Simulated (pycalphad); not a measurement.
CALPHAD calculation (pycalphad, COST 507 light-alloy database (1999)), 1 atm. These are 1990s assessments: newer ones move some temperatures and phases. The system is extrapolated from its subsystems; higher-order compounds may be missing. Phase fractions are per mole of atoms. Kinetics are ignored, which matters at the lower temperatures.

**Question.** Give the equilibrium state of Al-0.37Zn-0.84Mg-11.6Cu (at.%) at 725 K.

**Answer.** fcc, fraction 0.669, with 0.55 Zn, 1.3 Mg, 1.3 Cu at.%; ALCU_THETA, fraction 0.331, with no Zn, no Mg, 32.5 Cu at.%.

**Question.** Give the equilibrium state of Al-0.37Zn-0.84Mg-11.6Cu (at.%) at 375 K.

**Answer.** fcc, fraction 0.641, with 0.13 Zn, 0.04 Mg, <0.01 Cu at.%; ALCU_THETA, fraction 0.328, with no Zn, no Mg, 33.3 Cu at.%; SPHASE, fraction 0.027, with no Zn, 25.0 Mg, 25.0 Cu at.%; LAVES_C14, fraction 0.005, with 62.8 Zn, 33.3 Mg, 1.3 Cu at.%.

Database names, with the compositions (at.%) that they take in these runs: ALCU_THETA: Al 67 Cu 32; SPHASE: Al 50 Mg 25 Cu 25; LAVES_C14: Zn 57-64 Mg 33 Al 2-6 Cu 1-3. An entry "none" or "no" means that the model of the phase leaves that element out.
